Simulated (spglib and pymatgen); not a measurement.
Space group P4/mbm (No. 127); a = b = 7.679 Å, c = 3.575 Å, α = β = γ = 90.00°

```json
[
 {"atom": "Tm", "site": "4h", "symmetry": "m.2m", "x": "0.1719", "y": "0.3281", "z": "0.5000"},
 {"atom": "In", "site": "2a", "symmetry": "4/m..", "x": "0.0000", "y": "0.0000", "z": "0.0000"},
 {"atom": "Pd", "site": "4g", "symmetry": "m.2m", "x": "0.3716", "y": "0.1284", "z": "0.0000"}
]
```

### Question
Which reflections appear in the electron diffraction pattern down [1 -1 0]?

### Answer
one of each Friedel pair, out to 0.79 1/Å (kinematic intensities, thin crystal, no double diffraction; above 0.5 % of the strongest):

| hkl | g (1/Å) | d (Å) | I (%) |
|---|---|---|---|
| 110 | 0.184 | 5.430 | 1.4 |
| 001 | 0.280 | 3.575 | 1.8 |
| 111 | 0.335 | 2.986 | 3.4 |
| 1 1 -1 | 0.335 | 2.986 | 3.4 |
| 220 | 0.368 | 2.715 | 21 |
| 330 | 0.553 | 1.810 | 21 |
| 002 | 0.559 | 1.788 | 100 |
| 112 | 0.589 | 1.698 | 0.7 |
| 1 1 -2 | 0.589 | 1.698 | 0.7 |
| 331 | 0.619 | 1.615 | 15 |
| 3 3 -1 | 0.619 | 1.615 | 15 |
| 222 | 0.670 | 1.493 | 7.7 |
| 2 2 -2 | 0.670 | 1.493 | 7.7 |
| 440 | 0.737 | 1.357 | 22 |
| 332 | 0.786 | 1.272 | 11 |
| 3 3 -2 | 0.786 | 1.272 | 11 |

The structure is the DFT-relaxed one (GGA, GGA+U or r2SCAN) of Materials Project entry mp-21205. Worked out with spglib and pymatgen to 0.01 Å.
